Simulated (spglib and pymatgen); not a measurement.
```cif
data_Co6Ni6O18
_chemical_formula_sum 'Co6 Ni6 O18'
_space_group_name_H-M_alt 'R-3 :H'
_space_group_IT_number 148
_space_group_name_Hall '-R 3'
_cell_length_a 4.80570
_cell_length_b 4.80570
_cell_length_c 13.10446
_cell_angle_alpha 90.000
_cell_angle_beta 90.000
_cell_angle_gamma 120.000
loop_
_atom_site_label
_atom_site_type_symbol
_atom_site_symmetry_multiplicity
_atom_site_Wyckoff_symbol
_atom_site_fract_x
_atom_site_fract_y
_atom_site_fract_z
_atom_site_occupancy
Co1 Co 6 c 0.00000 0.00000 0.15459 1
Ni1 Ni 6 c 0.00000 0.00000 0.35226 1
O1 O 18 f 0.30901 0.00991 0.24717 1
```

Question: State what symmetry allows for the dielectric, piezoelectric and elastic tensors.

Answer: 
- Point group = -3
- Centre of inversion = yes
- Chiral (Sohncke) group = no
- Spontaneous polarisation = forbidden
- Dielectric tensor = 2 independent; non-zero ε11, ε22, ε33
- Piezoelectric tensor = all zero
- Elastic tensor = 7 independent; non-zero C11, C12, C13, C14, C15, C22, C23, C24, C25, C33, C44, C46, C55, C56, C66

(Cartesian frame: a along x, b in the xy plane; Voigt indices.)

Structure: Materials Project mp-1178424, relaxed with DFT. Analysis: spglib and pymatgen, 0.01 Å.
